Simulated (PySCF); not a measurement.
Gas-phase reaction: SnCl₄ + H ⇌ SnHCl₃ + Cl

Method: PySCF energies plus ideal-gas RRHO corrections (1 bar). † marks an energy on the PBE0/def2-TZVP geometry and frequencies. Open shells (unrestricted): H (multiplicity 2), Cl (multiplicity 2); the rest are closed-shell singlets. Spin-orbit splitting is ignored; it lowers the true energy and changes the entropy of Cl. Sn: scalar-relativistic def2 core potential, no spin-orbit coupling. SnHCl₃: computed as isolated molecules; such fragments, hydroxides, amides, oligomers or adducts are transient or little studied in the gas.

PBE0/def2-SVP† gives ΔH°(298 K) = 58 kJ.

Question: What do ωB97M-V/def2-TZVP†, M06-2X/def2-TZVP†, LDA/def2-TZVP† give?

Answer: ωB97M-V/def2-TZVP†: 61 kJ; M06-2X/def2-TZVP†: 70 kJ; LDA/def2-TZVP†: 86 kJ. For scale, ΔH°(298 K) is 58 kJ at this level, 61 kJ at ωB97M-V/def2-TZVP†, and runs from 9 to 86 kJ over the 18 levels computed.
